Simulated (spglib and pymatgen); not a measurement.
LiNd₂IrO₆ in P2₁/c

Space group P2₁/c (No. 14); a = 5.452 Å, b = 5.841 Å, c = 9.460 Å, α = γ = 90.00°, β = 124.62°

```
atom  site  symmetry       x       y       z
----  ----  --------  ------  ------  ------
Li      2a        -1  0.0000  0.0000  0.0000
Nd      4e         1  0.2297  0.5737  0.2483
Ir      2d        -1  0.5000  0.0000  0.5000
O       4e         1  0.2674  0.2888  0.4469
O       4e         1  0.6470  0.4704  0.2458
O       4e         1  0.8483  0.3125  0.0485
```

Task: Do the factor-group analysis of the Γ-point phonons.

Result: Point group 2/m, 20 atoms in the primitive cell, 60 modes. Γ = 12Ag + 12Bg + 18Au + 18Bu. Acoustic: Au + 2Bu. IR active: 17Au + 16Bu. Raman active: 12Ag + 12Bg. Silent: none. (Labels as in phonopy's character tables, standard setting.)

Task: Can this crystal be polar, piezoelectric or chiral, and how many independent tensor components has it?

Result: 
| Item | Value |
|---|---|
| Point group | 2/m |
| Centre of inversion | yes |
| Chiral (Sohncke) group | no |
| Spontaneous polarisation | forbidden |
| Dielectric tensor | 4 independent; non-zero ε11, ε22, ε33, ε13 |
| Piezoelectric tensor | all zero |
| Elastic tensor | 13 independent; non-zero C11, C12, C13, C15, C22, C23, C25, C33, C35, C44, C46, C55, C66 |

(Cartesian frame: b along y, a along x; Voigt indices.)

Coordinates from mp-11905 of the Materials Project (computed, not measured). By spglib and pymatgen, symprec 0.01 Å.
